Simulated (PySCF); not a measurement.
Gas-phase reaction: Ti(NH2)4 + 2 F2 = TiF4 + 2 H2 + 2 N2H2

Energies from PySCF, thermal terms from the rigid-rotor harmonic-oscillator model, ideal gas at 1 bar. † marks an energy on the PBE0/def2-TZVP geometry and frequencies; other levels use their own. MP2 freezes the core. All species are closed-shell singlets. Ti(NH2)4: computed as isolated molecules; such fragments, hydroxides, amides, oligomers or adducts are transient or little studied in the gas. MP2 isn't extrapolated to the basis-set limit.

MP2/def2-SVP† gives ΔH°(298 K) = -993 kJ.

Question: What do r2SCAN/def2-TZVP†, M06-2X/def2-TZVP†, PBE/def2-SVP give?

Answer: r2SCAN/def2-TZVP†: -897 kJ; M06-2X/def2-TZVP†: -886 kJ; PBE/def2-SVP: -899 kJ. For scale, ΔH°(298 K) is -993 kJ at this level, -898 kJ at ωB97M-V/def2-TZVP†, and runs from -1099 to -812 kJ over the 18 levels computed.
